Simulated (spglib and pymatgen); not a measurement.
Simulated powder pattern, Cu Kα1, λ = 1.54056 Å (kinematic, ideal powder, no thermal factors, no anomalous dispersion; the 14 strongest lines at most, above 1 %, up to 2θ = 90°):

```csv
2θ (°),I/Imax (%)
15.62,13
19.66,37
21.77,100
23.17,19
25.18,14
30.24,15
31.55,65
32.16,31
32.67,35
33.23,38
35.69,31
39.38,28
43.51,14
50.91,17
```

Question: Which structure gives this pattern?
A. Y2S2O, P2₁/c (No. 14), a = 8.2754 Å, b = 6.8896 Å, c = 6.8649 Å, α = γ = 90.00°, β = 99.52°
B. CdSO3, R-3, hexagonal axes (No. 148), a = b = 13.5818 Å, c = 8.4841 Å, α = β = 90.00°, γ = 120.00°
C. CdSO3, P2₁/c (No. 14), a = 4.5735 Å, b = 9.0257 Å, c = 7.2833 Å, α = γ = 90.00°, β = 91.07°
D. PbSO3, Pnma (No. 62), a = 8.0540 Å, b = 5.5703 Å, c = 6.9071 Å, α = β = γ = 90.00°

Answer: C, CdSO3, P2₁/c (No. 14), a = 4.5735 Å, b = 9.0257 Å, c = 7.2833 Å, α = γ = 90.00°, β = 91.07°

Other candidates: CdSO3, DFT-relaxed, Materials Project mp-18634; PbSO3, DFT-relaxed, Materials Project mp-20507; Y2S2O, DFT-relaxed, Materials Project mp-8869.

Coordinates from mp-8516 of the Materials Project (computed, not measured). Analysis: spglib and pymatgen, 0.01 Å.
